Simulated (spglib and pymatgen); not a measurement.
Simulated powder pattern, Fe Kα, λ = 1.93735 Å (kinematic, ideal powder, no thermal factors, no anomalous dispersion; the 14 strongest lines at most, above 1 %, up to 2θ = 90°):

| 2θ (°) | I/Imax (%) |
|---|---|
| 27.91 | 8.9 |
| 32.34 | 2.4 |
| 46.38 | 58 |
| 55.00 | 100 |
| 57.67 | 19 |
| 74.73 | 2.5 |
| 86.01 | 22 |

### Question
Pick the candidate that matches the pattern.
A. CdNi3N, Pm-3m (No. 221), a = b = c = 3.8215 Å, α = β = γ = 90.00°
B. TmCdNi4, F-43m (No. 216), a = b = c = 6.9182 Å, α = β = γ = 90.00°
C. DyCdNi4, F-43m (No. 216), a = b = c = 6.9577 Å, α = β = γ = 90.00°
D. Dy2InNi2, Cmmm (No. 65), a = 3.8434 Å, b = 14.1449 Å, c = 3.6888 Å, α = β = γ = 90.00°

### Answer
C, DyCdNi4, F-43m (No. 216), a = b = c = 6.9577 Å, α = β = γ = 90.00°

Other candidates: TmCdNi4, DFT-relaxed, Materials Project mp-1072553; CdNi3N, DFT-relaxed, Materials Project mp-1017554; Dy2InNi2, DFT-relaxed, Materials Project mp-1068319.

Coordinates from mp-1071811 of the Materials Project (computed, not measured). (spglib and pymatgen; tolerance 0.01 Å.)
